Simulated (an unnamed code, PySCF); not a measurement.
Spin states of Cl2OW (SMILES [O]=[W]([Cl])[Cl]), each relaxed with B3LYP-D3(BJ)/def2-TZVP.
State 1 (charge 0, multiplicity 3):
```xyz
4

W     -0.1150    -0.0741    -0.0344
O     -1.3520    -1.1949    -0.2852
Cl    -0.3643     2.0618    -0.8215
Cl     1.7733    -0.7258     1.0850
```
State 2 (charge 0, multiplicity 1):
```xyz
4

W     -0.03971    -0.00614    -0.01922
O     -1.27063    -1.12124    -0.26850
Cl    -0.47056     2.02650    -0.86212
Cl     1.72291    -0.83216     1.09370
```

Singlets are restricted, other states unrestricted; no spin–orbit coupling, no relativity up to Kr; see below for the cores. The largest T1 diagnostic is 0.028.

Correlated levels freeze the inner cores; with def2 sets outer-core shells near the valence are correlated too. CBS(a, b) extrapolates the correlation energy as X⁻³ and adds the Hartree–Fock energy of set b.

Codes used: the unnamed code with Gaussian orbitals; PySCF for the dispersion terms. Each number belongs to the level named beside it. In def2 rows elements past Kr take small-core potentials, without spin–orbit coupling.

```csv
level,energy of the multiplicity-1 state less that of the multiplicity-3 state (kJ/mol)
r2SCAN-D4/def2-TZVPP,31.5
PBE0/def2-TZVPP,29.7
BHLYP-D3(BJ)/def2-TZVPP,26.8
CAM-B3LYP-D3(BJ)/def2-TZVPP,15.6
wB97X-V/def2-TZVPP,7.7
CCSD/def2-SVP,21.5
CCSD/def2-TZVPP,19.6
CCSD(T)/def2-SVP,[?]
"CCSD(T)/CBS(def2-SVP, def2-TZVPP)",[?]
```

Some entries are withheld; supply them.


- CCSD(T)/def2-SVP, energy of the multiplicity-1 state less that of the multiplicity-3 state (kJ/mol): 8.7
- CCSD(T)/CBS(def2-SVP, def2-TZVPP), energy of the multiplicity-1 state less that of the multiplicity-3 state (kJ/mol): 6.9

Doubts at one or more of the structures used: a restricted determinant that unrestricted orbitals would lower (CCSD/def2-SVP, CCSD/def2-TZVPP, CCSD(T)/def2-SVP, CCSD(T)/CBS(def2-SVP, def2-TZVPP)).
